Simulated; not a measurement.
Caution, from a PySCF single point (PBE0-D3(BJ)/def2-TZVPD) at this geometry: the highest occupied level lies above zero, so the state may not be bound. This triplet is an excited state, 1.86 eV above the relaxed singlet at the level frozen-core CCSD(T)/aug-cc-pVTZ // PBE0-D3(BJ)/def2-TZVPD (unnamed code).

Species: HAlFO, SMILES `[OH][Al-][F]` (excited triplet; H–O–Al–F torsion 100°) (charge -1, multiplicity 3).

Task: Give a relaxed geometry from the unnamed code with PBE0-D3(BJ)/def2-TZVPD.

Result: Several could match; the one computed here: the end point of this relaxation, one of several conformers (outside a Z-matrix the atoms follow the SMILES, hydrogens last).
Z-matrix (Å, degrees):
```
Al
F 1 1.7072
O 1 1.7660 2 115.58
H 3 0.9572 1 109.86 2 -99.74
```
